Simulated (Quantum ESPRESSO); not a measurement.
# Worked example: self-consistent single point of CsPbCl3 (Amm2, 10 atoms in the cell) in Quantum ESPRESSO

Level of theory: LDA (PW92), PseudoDojo standard norm-conserving (LDA) pseudopotentials (plane waves; Quantum ESPRESSO).

The input file:

```fortran
&CONTROL
    calculation = 'scf',
    prefix = 'pwscf',
    outdir = './tmp',
    pseudo_dir = './',
    tprnfor = .true.,
    tstress = .true.,
/
&SYSTEM
    ibrav = 0,
    nat = 10,
    ntyp = 3,
    ecutwfc = 60,
    occupations = 'smearing',
    smearing = 'gauss',
    degauss = 0.0036749,
/
&ELECTRONS
    conv_thr = 1.0d-10,
/
ATOMIC_SPECIES
Cs   132.9055  Cs.upf
Pb   207.2000  Pb.upf
Cl    35.4500  Cl.upf
ATOMIC_POSITIONS {crystal}
Cs    0.5000000000    0.9949900000    0.9949900000
Cs    0.5000000000    0.4897900000    0.4897900000
Pb    0.0000000000    0.4934300000    0.9921500000
Pb    0.0000000000    0.9921500000    0.4934300000
Cl    0.0000000000    0.6845900000    0.3018900000
Cl    0.0000000000    0.3018900000    0.6845900000
Cl    0.5000000000    0.9896100000    0.4917100000
Cl    0.5000000000    0.4917100000    0.9896100000
Cl    0.0000000000    0.8046100000    0.8046100000
Cl    0.0000000000    0.1852300000    0.1852300000
K_POINTS {automatic}
3 3 3  0 0 0
CELL_PARAMETERS {angstrom}
   5.7635700000     0.0000000000     0.0000000000
   0.0000000000     5.5591300000     5.5671950000
   0.0000000000    -5.5591300000     5.5671950000
```

Output (repeated stretches shortened):

```
     Message from routine setup:
     using ibrav=0 with symmetry is DISCOURAGED, use correct ibrav instead
     G-vector sticks info
     --------------------
     sticks:   dense  smooth     PW     G-vecs:    dense   smooth      PW
     Sum        3093    3093    823               151165   151165   21015

     bravais-lattice index     =            0
     lattice parameter (alat)  =      10.8916  a.u.
     unit-cell volume          =    2407.4730 (a.u.)^3
     number of atoms/cell      =           10
     number of atomic types    =            3
     number of electrons       =        88.00
     number of Kohn-Sham states=           53
     kinetic-energy cutoff     =      60.0000  Ry
     charge density cutoff     =     240.0000  Ry
     scf convergence threshold =      1.0E-10
     mixing beta               =       0.7000
     number of iterations used =            8  plain     mixing
     Exchange-correlation= SLA  PW   NOGX NOGC
                           (   1   4   0   0   0   0   0)

     crystal axes: (cart. coord. in units of alat)
               a(1) = (   1.000000   0.000000   0.000000 )
               a(2) = (   0.000000   0.964529   0.965928 )
               a(3) = (   0.000000  -0.964529   0.965928 )

     reciprocal axes: (cart. coord. in units 2 pi/alat)
               b(1) = (  1.000000  0.000000 -0.000000 )
               b(2) = ( -0.000000  0.518388  0.517637 )
               b(3) = (  0.000000 -0.518388  0.517637 )

     ./Cs.upf
     Pseudo is Norm-conserving + core correction, Zval =  9.0
     Using radial grid of 2328 points,  8 beta functions with:

     ./Pb.upf
     Pseudo is Norm-conserving + core correction, Zval = 14.0
     Using radial grid of 1638 points,  6 beta functions with:

     ./Cl.upf
     Pseudo is Norm-conserving + core correction, Zval =  7.0
     Using radial grid of 1016 points,  6 beta functions with:

     atomic species   valence    mass     pseudopotential
     Cs                9.00   132.90550     Cs( 1.00)
     Pb               14.00   207.20000     Pb( 1.00)
     Cl                7.00    35.45000     Cl( 1.00)

      4 Sym. Ops. (no inversion) found

   Cartesian axes

     site n.     atom                  positions (alat units)
         1        Cs     tau(   1) = (   0.5000000   0.0000000   1.9221779  )
         2        Cs     tau(   2) = (   0.5000000   0.0000000   0.9462040  )
         3        Pb     tau(   3) = (   0.0000000  -0.4810299   1.4349637  )
         4        Pb     tau(   4) = (   0.0000000   0.4810299   1.4349637  )
         5        Cl     tau(   5) = (   0.0000000   0.3691252   0.9528689  )
         6        Cl     tau(   6) = (   0.0000000  -0.3691252   0.9528689  )
         7        Cl     tau(   7) = (   0.5000000   0.4802390   1.4308488  )
         8        Cl     tau(   8) = (   0.5000000  -0.4802390   1.4308488  )
         9        Cl     tau(   9) = (   0.0000000   0.0000000   1.5543910  )
        10        Cl     tau(  10) = (   0.0000000   0.0000000   0.3578378  )

     number of k points=     8  Gaussian smearing, width (Ry)=  0.0037
                       cart. coord. in units 2pi/alat
        k(    1) = (   0.0000000   0.0000000   0.0000000), wk =   0.0740741
        k(    2) = (   0.0000000  -0.1727959   0.1725456), wk =   0.2962963
        k(    3) = (   0.0000000   0.0000000   0.3450912), wk =   0.1481481
        k(    4) = (   0.0000000   0.3455918  -0.0000000), wk =   0.1481481
        k(    5) = (   0.3333333   0.0000000   0.0000000), wk =   0.1481481
        k(    6) = (   0.3333333  -0.1727959   0.1725456), wk =   0.5925926
        k(    7) = (   0.3333333   0.0000000   0.3450912), wk =   0.2962963
        k(    8) = (   0.3333333   0.3455918  -0.0000000), wk =   0.2962963

     Dense  grid:   151165 G-vectors     FFT dimensions: (  54,  75,  75)

     Initial potential from superposition of free atoms

     starting charge      87.9348, renormalised to      88.0000

     Self-consistent Calculation

     iteration #  1     ecut=    60.00 Ry     beta= 0.70
     Davidson diagonalization with overlap
     ethr =  1.00E-02,  avg # of iterations =  5.1

     Threshold (ethr) on eigenvalues was too large:
     Diagonalizing with lowered threshold

     Davidson diagonalization with overlap
     ethr =  4.47E-04,  avg # of iterations =  4.8

     total energy              =    -572.52996058 Ry
     estimated scf accuracy    <       0.38553292 Ry

     iteration #  2     ecut=    60.00 Ry     beta= 0.70
     Davidson diagonalization with overlap
     ethr =  4.38E-04,  avg # of iterations =  4.9

     total energy              =    -572.64192944 Ry
     estimated scf accuracy    <       0.18551451 Ry

     iteration #  3     ecut=    60.00 Ry     beta= 0.70
     Davidson diagonalization with overlap
     ethr =  2.11E-04,  avg # of iterations =  2.0

     total energy              =    -572.68150030 Ry
     estimated scf accuracy    <       0.00131239 Ry

   [... 6 blocks of this kind left out ...]

     iteration # 10     ecut=    60.00 Ry     beta= 0.70
     Davidson diagonalization with overlap
     ethr =  3.17E-12,  avg # of iterations =  4.8

     total energy              =    -572.68190506 Ry
     estimated scf accuracy    <          3.6E-10 Ry

     iteration # 11     ecut=    60.00 Ry     beta= 0.70
     Davidson diagonalization with overlap
     ethr =  4.12E-13,  avg # of iterations =  3.5

     End of self-consistent calculation

          k = 0.0000 0.0000 0.0000 ( 18939 PWs)   bands (ev):

   -17.3922 -17.3793 -13.1173 -13.1126 -13.0749 -12.9912 -12.9422 -12.9420
   -12.9406 -12.9404 -12.9377 -12.9344 -11.2120 -10.8259 -10.8255 -10.7664
   -10.5133 -10.4855  -4.7307  -4.1995  -4.1904  -4.1770  -4.1320  -4.1299
    -4.1210  -3.3963  -0.7781  -0.7629  -0.7625  -0.5933   0.3442   0.8516
     0.8538   0.8985   0.9000   0.9649   1.1750   1.1756   1.2152   1.2922
     1.3558   1.3568   1.4512   2.5397   5.9703   5.9832   6.8969   7.8278
     8.0739   8.5290   8.6167   8.6258   8.9859

          k = 0.0000-0.1728 0.1725 ( 18909 PWs)   bands (ev):

   -17.3918 -17.3796 -13.1028 -13.0882 -13.0839 -13.0254 -12.9420 -12.9419
   -12.9407 -12.9406 -12.9369 -12.9353 -11.1542 -10.9975 -10.7399 -10.6321
   -10.5698 -10.5412  -4.4868  -4.1957  -4.1665  -4.1648  -4.1406  -4.1202
    -4.1087  -3.8324  -0.7521  -0.6626  -0.4795  -0.1651   0.2412   0.4487
     0.7527   0.9518   0.9757   1.0351   1.1250   1.1510   1.1608   1.1800
     1.2376   1.3311   1.5637   1.9159   6.6016   6.7806   7.4210   7.9944
     8.1471   8.2300   8.2530   8.3856   8.6998

   [... 6 blocks of this kind left out ...]

     the Fermi energy is     4.4052 ev

!    total energy              =    -572.68190506 Ry
     estimated scf accuracy    <          2.8E-11 Ry
     smearing contrib. (-TS)   =      -0.00000000 Ry
     internal energy E=F+TS    =    -572.68190506 Ry

     The total energy is F=E-TS. E is the sum of the following terms:
     one-electron contribution =    -195.91868325 Ry
     hartree contribution      =     135.29432021 Ry
     xc contribution           =    -159.82189765 Ry
     ewald contribution        =    -352.23564437 Ry

     convergence has been achieved in  11 iterations

     Forces acting on atoms (cartesian axes, Ry/au):

     atom    1 type  1   force =     0.00000000   -0.00000000   -0.00017932
     atom    2 type  1   force =     0.00000000    0.00000000    0.00013657
     atom    3 type  2   force =     0.00000000    0.00035472    0.00000566
     atom    4 type  2   force =     0.00000000   -0.00035472    0.00000566
     atom    5 type  3   force =     0.00000000   -0.00033188   -0.00039710
     atom    6 type  3   force =     0.00000000    0.00033188   -0.00039710
     atom    7 type  3   force =     0.00000000    0.00046718    0.00038613
     atom    8 type  3   force =     0.00000000   -0.00046718    0.00038613
     atom    9 type  3   force =     0.00000000    0.00000000   -0.00009392
     atom   10 type  3   force =     0.00000000    0.00000000    0.00014728

     Total force =     0.001266     Total SCF correction =     0.000026

          total   stress  (Ry/bohr**3)                   (kbar)     P=      -22.15
  -0.00017938   0.00000000   0.00000000          -26.39        0.00        0.00
   0.00000000  -0.00013567   0.00000000            0.00      -19.96        0.00
   0.00000000   0.00000000  -0.00013677            0.00        0.00      -20.12

   JOB DONE.
```

The run converged in 11 iterations.

The starting cell comes from a database of computed structures (which also holds hypothetical and non-ambient phases and stackings), without a prior relaxation at this level.

Cost on one core of a shared machine: roughly 3 min.
